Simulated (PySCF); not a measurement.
C2HF4, SMILES F[C](F)C(F)F (connectivity only; charge and spin as stated), charge +1, multiplicity 1. Heavy atoms are numbered as in [F:1][C:2]([F:3])[CH:4]([F:5])[F:6]. Hydrogens are named by the atom that carries them.

The structure is a stationary point at r2SCAN-D4/def2-SVP. The spin state was assumed, not searched. The isomer is the one that the SMILES or the coordinates give; other isomers of the formula were not compared. The values are those of a single conformer.

Level of theory: ωB97X/def2-TZVP run with PySCF.

ESP charges are fitted to the potential on shells at 1.4 to 2.0 van der Waals radii. Atomic charges (e), one atom of each kind:

```csv
atom,ESP fit,Mulliken
F1,0.06,0.08
C2,0.63,0.55
C4 (CH),0.28,0.27
F5,-0.09,-0.09
H on C4,0.16,0.20
```

Computed Mayer and Wiberg (Löwdin basis) orders of the bonds:
| bond | Mayer | Wiberg |
|---|---|---|
| F1–C2 | 1.45 | 2.20 |
| C2–F3 | 1.45 | 2.20 |
| C2–C4 | 0.94 | 1.10 |
| C4–F5 | 1.16 | 1.85 |
| C4–F6 | 1.16 | 1.85 |
